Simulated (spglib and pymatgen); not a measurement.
**CsSi₂HO₅: a form to analyse**

Data:

```
CELL_PARAMETERS angstrom
      5.04642     0.00000     0.00000
      0.00000     9.07446     0.00000
      0.00000     0.00000    13.20444
ATOMIC_POSITIONS crystal
  Cs 0.56660 0.24610 0.80980
  Cs 0.93340 0.75390 0.30980
  Cs 0.06660 0.25390 0.19020
  Cs 0.43340 0.74610 0.69020
  Si 0.03000 0.57620 0.93480
  Si 0.47000 0.42380 0.43480
  Si 0.53000 0.92380 0.06520
  Si 0.97000 0.07620 0.56520
  Si 0.96870 0.42880 0.57100
  Si 0.53130 0.57120 0.07100
  Si 0.46870 0.07120 0.42900
  Si 0.03130 0.92880 0.92900
  H  0.01310 0.49870 0.76340
  H  0.48690 0.50130 0.26340
  H  0.51310 0.00130 0.23660
  H  0.98690 0.99870 0.73660
  O  0.94940 0.25070 0.59570
  O  0.55060 0.74930 0.09570
  O  0.44940 0.24930 0.40430
  O  0.05060 0.75070 0.90430
  O  0.72930 0.53660 0.97390
  O  0.77070 0.46340 0.47390
  O  0.22930 0.96340 0.02610
  O  0.27070 0.03660 0.52610
  O  0.26990 0.46500 0.52850
  O  0.23010 0.53500 0.02850
  O  0.76990 0.03500 0.47150
  O  0.73010 0.96500 0.97150
  O  0.10470 0.47770 0.83650
  O  0.39530 0.52230 0.33650
  O  0.60470 0.02230 0.16350
  O  0.89530 0.97770 0.66350
  O  0.90310 0.52360 0.66950
  O  0.59690 0.47640 0.16950
  O  0.40310 0.97640 0.33050
  O  0.09690 0.02360 0.83050
```

Question: Find the space group, the conventional cell and the occupied Wyckoff positions.

Answer: Orthorhombic, point group 222, Pearson symbol oP36; the primitive cell holds 36 atoms. Sites, in one of the equivalent choices of origin:

Space group P2₁2₁2₁ (No. 19); a = 5.046 Å, b = 9.074 Å, c = 13.204 Å, α = 90.00°, β = 90.00°, γ = 90.00°

```
atom  site  symmetry       x       y       z
----  ----  --------  ------  ------  ------
Cs      4a         1  0.0666  0.2539  0.1902
Si      4a         1  0.4700  0.4238  0.4348
Si      4a         1  0.4687  0.0712  0.4290
H       4a         1  0.5131  0.0013  0.2366
O       4a         1  0.4494  0.2493  0.4043
O       4a         1  0.2707  0.0366  0.5261
O       4a         1  0.2301  0.5350  0.0285
O       4a         1  0.6047  0.0223  0.1635
O       4a         1  0.0969  0.0236  0.8305
```

The structure is the DFT-relaxed one (GGA, GGA+U or r2SCAN) of Materials Project entry mp-1226125. (spglib and pymatgen; tolerance 0.01 Å.)
